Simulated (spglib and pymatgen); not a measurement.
**Bi$_{12}$Rh$_{3}$Cl$_{2}$: one structure**

Bi$_{12}$Rh$_{3}$Cl$_{2}$: orthorhombic, a = 7.3707 Å, b = 16.7831 Å, c = 32.1716 Å, α = 90.00°, β = 90.00°, γ = 90.00°.

Question: Compute d for (3 3 -1) and (3 -2 0) and their interplanar angle.

Answer: d(3 3 -1) = 2.244 Å, d(3 -2 0) = 2.358 Å, angle between normals 40.2°; both lie in the zone [-2 -3 -15].

Question: Give the spacings of the planes (1 3 -2) and (-1 2 0) and the angle between them.

Answer: d(1 3 -2) = 4.294 Å, d(-1 2 0) = 5.538 Å, angle between normals 86.1°; both lie in the zone [425].

Question: Give the spacings of the planes (031) and (-1 0 3) and the angle between them.

Answer: d(031) = 5.512 Å, d(-1 0 3) = 6.074 Å, angle between normals 84.4°; both lie in the zone [9 -1 3].

Coordinates from mp-1195274 of the Materials Project (computed, not measured). Worked out with spglib and pymatgen to 0.01 Å.
